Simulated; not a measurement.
# Ir(111) / 3 layers Pd(111) / Ir(111): resistance against film thickness, part 2 of 2

Aim: what a thin film of another metal adds to the resistance, first Ir(111) / 3 layers Pd(111) / Ir(111).

unnamed code; plane-wave DFT, PBE, PAW files; ballistic transport by layer matching (Landauer), zero bias; PAW set soft_1.

So far. Step 2 (With 3 layers): The lead's potential steps by 4.1 meV from period to period, small in itself. The program estimates the junction's conductance to 4.7 % from the k-mesh, 1.1 % from the leads' distance from neutral and 3.6 % from their steps. Step 3 (With 5 layers, film layers 5): The conductance of the junction is 7.7e14 S/m², 8.7 % under the 8.4e14 S/m² of the last finished run, no more than the error estimates, leads' steps apart, of 4.7 and 6.1 % together.

## (4) With 6 layers, film layers 6

The stack now holds 6 film layers; the k-mesh follows the cell, and the energies span -0.27 to 0.27 eV.

System of this step: Ir(111) / 6 layers Pd(111) / Ir(111). The cell holds 15 atoms: 9 Ir and 6 Pd. Cell: a = 2.715 Å, b = 2.715 Å, c = 33.781 Å, α = 90.0°, β = 90.0°, γ = 120.0°. It derives from Ir and Pd. Regions: lead, 9 atoms (9 Ir); films, 6 atoms (6 Pd). The structure is stacked along c, and the current runs across the ab planes.

input.yaml reads:

```yaml
crystal:
  lattice:
    - [2.7148657757, 0.0, 0.0]
    - [-1.3574328878, 2.3511427296, 0.0]
    - [0.0, 0.0, 33.7808571865]
  atoms:
    - { symbol: Ir, position: [0.0, 0.0, 0.0328096858] }
    - { symbol: Ir, position: [0.3333333333, 0.6666666667, 0.0984290575] }
    - { symbol: Ir, position: [0.6666666667, 0.3333333333, 0.1640484292] }
    - { symbol: Ir, position: [0.0, 0.0, 0.2296678009] }
    - { symbol: Pd, position: [0.3333333333, 0.6666666667, 0.2965962913] }
    - { symbol: Pd, position: [0.6666666667, 0.3333333333, 0.3648339004] }
    - { symbol: Pd, position: [0.0, 0.0, 0.4330715096] }
    - { symbol: Pd, position: [0.3333333333, 0.6666666667, 0.5013091187] }
    - { symbol: Pd, position: [0.6666666667, 0.3333333333, 0.5695467279] }
    - { symbol: Pd, position: [0.0, 0.0, 0.637784337] }
    - { symbol: Ir, position: [0.3333333333, 0.6666666667, 0.7047128274] }
    - { symbol: Ir, position: [0.6666666667, 0.3333333333, 0.7703321991] }
    - { symbol: Ir, position: [0.0, 0.0, 0.8359515708] }
    - { symbol: Ir, position: [0.3333333333, 0.6666666667, 0.9015709425] }
    - { symbol: Ir, position: [0.6666666667, 0.3333333333, 0.9671903142] }
kpoints:
  mp_grid: { grid: [16, 16, 1] }
hamiltonian:
  xc: pbe
  pseudopotentials: { kind: paw, paw: { folder: soft_1 } }
scf:
  occupations: { method: fermi_dirac, width: 0.1 }
output:
  transmission:
    leads: [[0, 1]]
    kmesh: [30, 30]
    e_range: [-0.27, 0.27]
    de: 0.036
  write_potential: true
  write_density: true
  volumetric_format: npy
```

On the command line:

```bash
$ dft run input.yaml --threads 4 --pin off --max-ram 8192MiB --backend cpu --events-out ev --progress --plain --runs-dir out
```

Numbers of over 12 decimals in the logs are rounded to 6 here.

The program printed:

```text
[...]
Crystal: 15 atoms, lattice volume = 215.624 Å³
Basis set: ecut = 420 eV, 4247 PW (Γ)
Bands: 157, of which v1, the nominal top of the filled ones, is band 131 counted from 1 (130 counted from 0)
Symmetry: 12 space group operations
[...]
k-points: 30 of 256
[...]
--- Transmission ---
  basis      : 55 plane waves across, 57 finite elements along
  points     : 91, standing for a mesh of 30 x 30
[...]
filled         : 11.8 meV under the level at which it is neutral
    channels       : 1.562222e0 a spin
[...]
slowest decay  : 0.0462 /Å at (0.3333, 0.3333)
  junction   : crystal 0 to crystal 0, -0.70 to 30.87 Å
    transmission   : 6.133055e-1 a spin
[...]
resistance     : 8.1800e-4 Ω µm² beyond half of each lead's own
[key lines of the parts left out:]
SCF converged after 12 iterations
Free energy (F): -149268.912506 eV
Fermi energy:    23.312408 eV
```

Elapsed: 92 s, on 4 threads of Intel Xeon Platinum 8488C (Sapphire Rapids), shared host; peak memory 1.4 GiB; 4.5 min of CPU time.

This step gave:

| Property | Result |
| --- | --- |
| free energy | -149268.9125 eV |
| energy at zero smearing | -149268.5943 eV |
| Fermi energy | 23.31 eV |
| step of the lead's potential | 4.2 meV |
| conductance of the junction | 7.48e14 S/m² |
| junction conductance per cell | 0.6162 G₀ |
| estimated errors of the junction's conductance | 0.2, 0.1, 6.2, 5.6, 1.5 % (energy step, band edges, k-mesh, leads' steps, distance from neutral) |
| area resistance that the stack adds (contact term taken off, spin by spin) | 0.8180 fΩ m² |

Per spin. Table of transmission, zone mean by energy, zero at the Fermi level:

```csv
energy (eV),"transmission, zone mean"
-0.270,0.906
-0.234,0.863
-0.198,0.810
-0.162,0.814
-0.126,0.755
-0.090,0.693
-0.054,0.667
-0.018,0.609
0.018,0.613
0.054,0.557
0.090,0.549
0.126,0.572
0.162,0.526
0.198,0.444
0.234,0.413
0.270,0.405
```

The conductance of the junction is 7.5e14 S/m², 2.8 % under the 7.7e14 S/m² of the last finished run, within the error estimates, leads' steps apart, of 6.1 and 6.2 %.

## (5) With 8 layers, film layers 8

The stack now holds 8 film layers; the k-mesh follows the cell, and the energies span -0.27 to 0.27 eV.

System of this step: Ir(111) / 8 layers Pd(111) / Ir(111). The cell holds 18 atoms: 10 Ir and 8 Pd. Cell: a = 2.715 Å, b = 2.715 Å, c = 40.608 Å, α = 90.0°, β = 90.0°, γ = 120.0°. It derives from Ir and Pd. Regions: lead, 10 atoms (10 Ir); films, 8 atoms (8 Pd). The structure is stacked along c, and the current runs across the ab planes.

input.yaml, the sections that differ from step 4:

```yaml
crystal:
  lattice:
    - [2.7148657757, 0.0, 0.0]
    - [-1.3574328878, 2.3511427296, 0.0]
    - [0.0, 0.0, 40.6077856682]
  atoms:
    - { symbol: Ir, position: [0.0, 0.0, 0.0272937638] }
    - { symbol: Ir, position: [0.3333333333, 0.6666666667, 0.0818812915] }
    - { symbol: Ir, position: [0.6666666667, 0.3333333333, 0.1364688192] }
    - { symbol: Ir, position: [0.0, 0.0, 0.1910563468] }
    - { symbol: Pd, position: [0.3333333333, 0.6666666667, 0.2467329059] }
    - { symbol: Pd, position: [0.6666666667, 0.3333333333, 0.3034984963] }
    - { symbol: Pd, position: [0.0, 0.0, 0.3602640867] }
    - { symbol: Pd, position: [0.3333333333, 0.6666666667, 0.4170296771] }
    - { symbol: Pd, position: [0.6666666667, 0.3333333333, 0.4737952675] }
    - { symbol: Pd, position: [0.0, 0.0, 0.530560858] }
    - { symbol: Pd, position: [0.3333333333, 0.6666666667, 0.5873264484] }
    - { symbol: Pd, position: [0.6666666667, 0.3333333333, 0.6440920388] }
    - { symbol: Ir, position: [0.0, 0.0, 0.6997685978] }
    - { symbol: Ir, position: [0.3333333333, 0.6666666667, 0.7543561255] }
    - { symbol: Ir, position: [0.6666666667, 0.3333333333, 0.8089436532] }
    - { symbol: Ir, position: [0.0, 0.0, 0.8635311808] }
    - { symbol: Ir, position: [0.3333333333, 0.6666666667, 0.9181187085] }
    - { symbol: Ir, position: [0.6666666667, 0.3333333333, 0.9727062362] }
# kpoints, hamiltonian, scf, output: as in step 4
```

The program printed:

```text
[...]
Crystal: 18 atoms, lattice volume = 259.201 Å³
Basis set: ecut = 420 eV, 5109 PW (Γ)
Bands: 189, of which v1, the nominal top of the filled ones, is band 157 counted from 1 (156 counted from 0)
Symmetry: 12 space group operations
[...]
k-points: 30 of 256
[...]
--- Transmission ---
  basis      : 55 plane waves across, 69 finite elements along
  points     : 91, standing for a mesh of 30 x 30
[...]
filled         : 4.0 meV under the level at which it is neutral
    channels       : 1.575556e0 a spin
[...]
slowest decay  : 0.0355 /Å at (0.3333, 0.3333)
  junction   : crystal 0 to crystal 0, -1.52 to 36.87 Å
    transmission   : 5.913329e-1 a spin
[...]
resistance     : 8.2012e-4 Ω µm² beyond half of each lead's own
[key lines of the parts left out:]
SCF converged after 13 iterations
Free energy (F): -175151.585076 eV
Fermi energy:    23.045672 eV
```

Run time: 1.8 min. Hardware: 4 threads; peak memory 1.8 GiB; 6 min of CPU time.

Numbers from this step:

| Item | Value |
| --- | --- |
| free energy | -175151.5851 eV |
| energy at zero smearing | -175151.1881 eV |
| Fermi energy | 23.05 eV |
| step of the lead's potential | 2.3 meV |
| estimated errors of the lead's conductance | 0, 6.1, 0 % (band edges, k-mesh, distance from neutral) |
| conductance of the junction | 7.47e14 S/m² |
| junction conductance per cell | 0.6154 G₀ |
| estimated errors of the junction's conductance | 1, 1.2, 4.8, 4.7, 0.6 % (energy step, band edges, k-mesh, leads' steps, distance from neutral) |
| area resistance that the stack adds (contact term taken off, spin by spin) | 0.8201 fΩ m² |

Per spin. Transmission, zone mean against energy, zero at the Fermi level:

```csv
energy (eV),"transmission, zone mean"
-0.270,0.897
-0.234,0.884
-0.198,0.815
-0.162,0.767
-0.126,0.725
-0.090,0.696
-0.054,0.679
-0.018,0.633
0.018,0.591
0.054,0.588
0.090,0.527
0.126,0.481
0.162,0.546
0.198,0.490
0.234,0.416
0.270,0.413
```

The conductance of the junction is 7.5e14 S/m², 0.14 % under the 7.5e14 S/m² of the last finished run, within the error estimates, leads' steps apart, of 6.2 and 4.8 %.

## (6) With 10 layers, film layers 10

The stack now holds 10 film layers; the k-mesh follows the cell, and the energies span -0.27 to 0.27 eV.

System of this step: Ir(111) / 10 layers Pd(111) / Ir(111). The cell holds 18 atoms: 8 Ir and 10 Pd. Cell: a = 2.715 Å, b = 2.715 Å, c = 40.785 Å, α = 90.0°, β = 90.0°, γ = 120.0°. It derives from Ir and Pd. Regions: lead, 8 atoms (8 Ir); films, 10 atoms (10 Pd). The structure is stacked along c, and the current runs across the ab planes.

input.yaml, the sections that differ from step 5:

```yaml
crystal:
  lattice:
    - [2.7148657757, 0.0, 0.0]
    - [-1.3574328878, 2.3511427296, 0.0]
    - [0.0, 0.0, 40.7846782794]
  atoms:
    - { symbol: Ir, position: [0.0, 0.0, 0.0271753844] }
    - { symbol: Ir, position: [0.3333333333, 0.6666666667, 0.0815261533] }
    - { symbol: Ir, position: [0.6666666667, 0.3333333333, 0.1358769222] }
    - { symbol: Ir, position: [0.0, 0.0, 0.1902276911] }
    - { symbol: Pd, position: [0.3333333333, 0.6666666667, 0.245662768] }
    - { symbol: Pd, position: [0.6666666667, 0.3333333333, 0.3021821529] }
    - { symbol: Pd, position: [0.0, 0.0, 0.3587015378] }
    - { symbol: Pd, position: [0.3333333333, 0.6666666667, 0.4152209227] }
    - { symbol: Pd, position: [0.6666666667, 0.3333333333, 0.4717403076] }
    - { symbol: Pd, position: [0.0, 0.0, 0.5282596924] }
    - { symbol: Pd, position: [0.3333333333, 0.6666666667, 0.5847790773] }
    - { symbol: Pd, position: [0.6666666667, 0.3333333333, 0.6412984622] }
    - { symbol: Pd, position: [0.0, 0.0, 0.6978178471] }
    - { symbol: Pd, position: [0.3333333333, 0.6666666667, 0.754337232] }
    - { symbol: Ir, position: [0.6666666667, 0.3333333333, 0.8097723089] }
    - { symbol: Ir, position: [0.0, 0.0, 0.8641230778] }
    - { symbol: Ir, position: [0.3333333333, 0.6666666667, 0.9184738467] }
    - { symbol: Ir, position: [0.6666666667, 0.3333333333, 0.9728246156] }
# kpoints, hamiltonian, scf, output: as in step 5
```

The program printed:

```text
[...]
Crystal: 18 atoms, lattice volume = 260.330 Å³
Basis set: ecut = 420 eV, 5159 PW (Γ)
Bands: 190, of which v1, the nominal top of the filled ones, is band 158 counted from 1 (157 counted from 0)
Symmetry: 12 space group operations
[...]
k-points: 30 of 256
[...]
--- Transmission ---
  basis      : 55 plane waves across, 69 finite elements along
  points     : 91, standing for a mesh of 30 x 30
[...]
filled         : 14.3 meV under the level at which it is neutral
    channels       : 1.588889e0 a spin
[...]
slowest decay  : 0.0493 /Å at (0.3333, 0.3333)
  junction   : crystal 0 to crystal 0, 0.70 to 39.27 Å
    transmission   : 6.252143e-1 a spin
[...]
resistance     : 8.0096e-4 Ω µm² beyond half of each lead's own
[key lines of the parts left out:]
SCF converged after 13 iterations
Free energy (F): -165223.751034 eV
Fermi energy:    22.372011 eV
```

The job ended after 2 min (4 threads; peak memory 1.8 GiB).

This step gave:

| Property | Result |
| --- | --- |
| free energy | -165223.7510 eV |
| energy at zero smearing | -165223.3282 eV |
| Fermi energy | 22.37 eV |
| step of the lead's potential | 14.9 meV |
| estimated errors of the lead's conductance | 0, 6.2, 0.1 % (band edges, k-mesh, distance from neutral) |
| lead conductance per cell | 1.587 G₀ |
| conductance of the junction | 7.58e14 S/m² |
| junction conductance per cell | 0.6241 G₀ |
| estimated errors of the junction's conductance | 1.7, 1.9, 5.2, 32, 2.1 % (energy step, band edges, k-mesh, leads' steps, distance from neutral) |
| area resistance that the stack adds (contact term taken off, spin by spin) | 0.8010 fΩ m² |

Per spin. The transmission, zone mean by energy, zero at the Fermi level:

```csv
energy (eV),"transmission, zone mean"
-0.270,0.807
-0.234,0.815
-0.198,0.817
-0.162,0.783
-0.126,0.744
-0.090,0.690
-0.054,0.644
-0.018,0.646
0.018,0.625
0.054,0.541
0.090,0.613
0.126,0.500
0.162,0.461
0.198,0.493
0.234,0.413
0.270,0.393
```

The conductance of the junction is 7.6e14 S/m², 1.4 % over the 7.5e14 S/m² of the last finished run, within the error estimates, leads' steps apart, of 4.8 and 5.2 %. The estimate from the leads' steps, 32 %, is larger still.

## (7) All levels side by side

Times are for 4 threads of Intel Xeon Platinum 8488C (Sapphire Rapids), shared host. The series side by side:

```csv
no.,film layers,"area resistance that the stack adds (contact term taken off, spin by spin) (fΩ m²)",conductance of the junction (S/m²),time,memory (GiB)
1,3,0.6678,8.43e14,95 s,1.0
2,5,0.7804,7.70e14,69 s,1.4
3,6,0.8180,7.48e14,92 s,1.4
4,8,0.8201,7.47e14,1.8 min,1.8
5,10,0.8010,7.58e14,2 min,1.8
```

## (8) With 5 layers

The same run once more with an input made wrong on purpose.

This step: plane-wave DFT, PBE, PAW files; ballistic transport by layer matching (Landauer), zero bias; changed: crystal.lattice = [[1.90040604, 0.0, 0.0], [-0.95020302, 1.64579991, 0.0], [0.0, 0.0, 23.58468762]], scf.max_iter = 60; PAW set soft_1.

System of this step: Ir(111) / 5 layers Pd(111) / Ir(111). The cell holds 15 atoms: 10 Ir and 5 Pd. Cell: a = 1.900 Å, b = 1.900 Å, c = 23.585 Å, α = 90.0°, β = 90.0°, γ = 120.0°. It derives from Ir and Pd. Regions: lead, 10 atoms (10 Ir); films, 5 atoms (5 Pd). The structure is stacked along c, and the current runs across the ab planes.

input.yaml reads:

```yaml
crystal:
  lattice:
    - [1.90040604, 0.0, 0.0]
    - [-0.95020302, 1.64579991, 0.0]
    - [0.0, 0.0, 23.58468762]
  atoms:
    - { symbol: Ir, position: [0.0, 0.0, 0.0328958149] }
    - { symbol: Ir, position: [0.3333333333, 0.6666666667, 0.0986874447] }
    - { symbol: Ir, position: [0.6666666667, 0.3333333333, 0.1644790745] }
    - { symbol: Ir, position: [0.0, 0.0, 0.2302707043] }
    - { symbol: Pd, position: [0.3333333333, 0.6666666667, 0.2973748894] }
    - { symbol: Pd, position: [0.6666666667, 0.3333333333, 0.3657916298] }
    - { symbol: Pd, position: [0.0, 0.0, 0.4342083702] }
    - { symbol: Pd, position: [0.3333333333, 0.6666666667, 0.5026251106] }
    - { symbol: Pd, position: [0.6666666667, 0.3333333333, 0.571041851] }
    - { symbol: Ir, position: [0.0, 0.0, 0.6381460361] }
    - { symbol: Ir, position: [0.3333333333, 0.6666666667, 0.7039376659] }
    - { symbol: Ir, position: [0.6666666667, 0.3333333333, 0.7697292957] }
    - { symbol: Ir, position: [0.0, 0.0, 0.8355209255] }
    - { symbol: Ir, position: [0.3333333333, 0.6666666667, 0.9013125553] }
    - { symbol: Ir, position: [0.6666666667, 0.3333333333, 0.9671041851] }
kpoints:
  mp_grid: { grid: [16, 16, 1] }
hamiltonian:
  xc: pbe
  pseudopotentials: { kind: paw, paw: { folder: soft_1 } }
scf:
  occupations: { method: fermi_dirac, width: 0.1 }
  max_iter: 60
output:
  transmission:
    leads: [[0, 1]]
    kmesh: [30, 30]
    e_range: [-0.27, 0.27]
    de: 0.036
  write_potential: true
  write_density: true
  volumetric_format: npy
```

The program printed:

```text
[...]
Crystal: 15 atoms, lattice volume = 73.766 Å³
Basis set: ecut = 420 eV, 1465 PW (Γ)
Bands: 156, of which v1, the nominal top of the filled ones, is band 130 counted from 1 (129 counted from 0)
Symmetry: 12 space group operations
[...]
k-points: 30 of 256
[...]
SCF iter   1: F=—  HF=-153589.563821 eV  |F-HF|=—  |Δ(HF+E_count)|=         —  Δρ=4.20e-1  dr2=8.36e3  ethr=3.10e-3  ⟨swp⟩=10.0  Hψ=24342  notcnv=0  defer=200
[...]
SCF iter  11: F=-153529.851570 eV  HF=-153529.851570 eV  |F-HF|=2.77e-8  |Δ(HF+E_count)|=   1.05e-8  Δρ=4.05e-6  dr2=2.90e-8  ethr=3.85e-11  ⟨swp⟩=17.7  Hψ=24974  notcnv=0
SCF 1 converged in 11 iterations: F = -153529.851570 eV  dr2 = 2.90e-8
[...]
transmission: 546 of 5460 steps passed
transmission: 1092 of 5460 steps passed
[...]
transmission: 5460 of 5460 steps passed
SCF converged after 11 iterations
Free energy (F): -153529.851570 eV
[...]
Internal energy: -153529.707613 eV  (E = F + TS)
E sigma→0 (E₀):  -153529.779591 eV
Entropy (-TS):   -0.143957 eV (-9.597 meV/atom)
Fermi energy:    80.127696 eV
[...]
--- Band table (eV; the first three rows and the last of 30) ---
  k-point 0: bands = [... 126 lower, 73.6226, 73.6226, 74.0032, 74.0032, 74.2631, 74.2631, 76.2210, 76.2210, ... 22 higher]
  k-point 1: bands = [... 126 lower, 73.7575, 74.1136, 74.1287, 74.3603, 74.7934, 74.9404, 75.3165, 75.8496, ... 22 higher]
  k-point 2: bands = [... 126 lower, 73.2101, 73.6317, 73.8009, 74.3367, 74.6392, 74.8739, 75.1296, 75.7554, ... 22 higher]
  k-point 29: bands = [... 126 lower, 79.0877, 79.7007, 80.1052, 80.3605, 80.7289, 81.2009, 81.2395, 82.0939, ... 22 higher]
--- Transmission ---
  basis      : 31 plane waves across, 60 finite elements along
  points     : 91, standing for a mesh of 30 x 30
[...]
filled         : 69.1 meV over the level at which it is neutral
    channels       : 2.062222e0 a spin
[...]
junction   : crystal 0 to crystal 0, -0.85 to 21.18 Å
    transmission   : 7.323934e-1 a spin
[...]
resistance     : 3.5620e-4 Ω µm² beyond half of each lead's own
```

Elapsed: 39 s, on 4 threads; peak memory 0.78 GiB; 1.9 min of CPU time.

Residual by cycle:

cycle, log10 residual and a bar from the least value:
```
        1        3.9 ##############################
        2        3.5 #############################
        3        2.1 #########################
        4        1.1 #######################
        5       -0.7 ##################
        6       -1.7 ###############
        7       -3.1 ############
        8       -3.8 ##########
        9       -5.5 #####
       10       -6.9 ##
       11       -7.5
```

The run finished. A setting was moved off its sound value on purpose, so it serves as a test and not as the result.

The fault put into the input: a lattice far too small (crystal.lattice).

The two runs compared:

```csv
quantity,this run,sound run,difference
free energy (eV),-153529.85,-154232.83,703
energy at zero smearing (eV),-153529.78,-154232.53,703
Fermi energy (eV),80.128,23.721,56.4
cell area (Å²),3.1277,6.3830,-3.26
step of the lead's potential (meV),15.7,1.9,13.8
ballistic conductance of the lead (S/m²),5.116e15,1.928e15,3.2e15
lead conductance per cell (G₀),2.0653,1.5882,0.477
conductance of the junction (S/m²),1.813e15,7.697e14,1.0e15
junction conductance per cell (G₀),0.73174,0.63412,0.0976
"area resistance that the stack adds (contact term taken off, spin by spin) (fΩ m²)",0.35620,0.78042,-0.424
```

One result that differs is the step of the lead's potential, 15.7 meV against 1.9 meV.

## (9) Summary of results

```json
{
 "area resistance, 3 layers": "0.668 fΩ m²",
 "area resistance, 5 layers": "0.780 fΩ m²",
 "area resistance, 6 layers": "0.818 fΩ m²",
 "area resistance, 8 layers": "0.820 fΩ m²",
 "area resistance, 10 layers": "0.801 fΩ m²"
}
```

In words: The stack adds 0.67 fΩ m² with 3 layers and 0.80 fΩ m² with 10. From 5 layers on no step exceeds the two runs' error estimates together, as expected where only the two interfaces scatter; half the mean, 0.40 fΩ m², is a rough coherent figure for one interface. Atoms sit on ideal sites and aren't relaxed. Spin-orbit coupling is left out, which matters for Ir. The program's estimate of the error from the leads' steps alone runs to 32 %, although the steps are small; only longer leads would test it. Pd(111) is compressed by 1.3 % in plane to fit Ir(111), at its own atomic volume.

[Logs are printed without paths, hosts, clocks, repeated set-up lines and the standing remarks that a program may print on its own settings, such as how far it seeks lower states.]

[Hosts, paths, dates, database ids (printed as entryN), source tags and the programs' standing remarks are cut or masked in the printed files.]
